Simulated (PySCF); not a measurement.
Gas-phase reaction: 2 SiCl3F → 2 Si + 6 Cl + F2

Method: PySCF energies plus ideal-gas RRHO corrections (1 bar). † marks an energy on the PBE0/def2-TZVP geometry and frequencies. MP2 and CCSD(T) freeze the core. Open shells (unrestricted): Si (multiplicity 3, electronic degeneracy 9), Cl (multiplicity 2, electronic degeneracy 6); the rest are closed-shell singlets. Spin-orbit splitting is ignored; it lowers the true energy and changes the entropy of Si, Cl. MP2 isn't extrapolated to the basis-set limit; its ΔH°(298 K) is 3238.9 kJ in def2-SVP and 3505.2 kJ in def2-TZVPP. CCSD(T) isn't extrapolated to the basis-set limit; its ΔH°(298 K) is 3082.3 kJ in def2-SVP and 3316.7 kJ in def2-TZVPP. The harmonic model lacks anharmonicity and excited electronic states, which grow with temperature; levels with a mode under 35 cm⁻¹ are left out.

| level | ΔE electronic, kJ | ΔH°(298 K), kJ | ΔS°(298 K), J/K | ΔG°(1000 K), kJ |
|---|---|---|---|---|
| BLYP/def2-TZVP† | 3223 | 3206 | 886 | 2316 |
| CCSD(T)/def2-SVP† | 3100 | 3082 | 886 | 2193 |
| M06-2X/def2-TZVP† | 3486 | 3469 | 886 | 2579 |
| MP2/def2-TZVPP† | 3523 | 3505 | 886 | 2616 |
| PBE/def2-TZVP† | 3403 | 3385 | 886 | 2496 |
| PBE0/def2-SVP† | 3325 | 3308 | 886 | 2418 |
| LDA/def2-TZVP† | 3829 | 3811 | 886 | 2922 |
ΔH° is lowest at CCSD(T)/def2-SVP† and highest at LDA/def2-TZVP†. No reference value is set beside these.
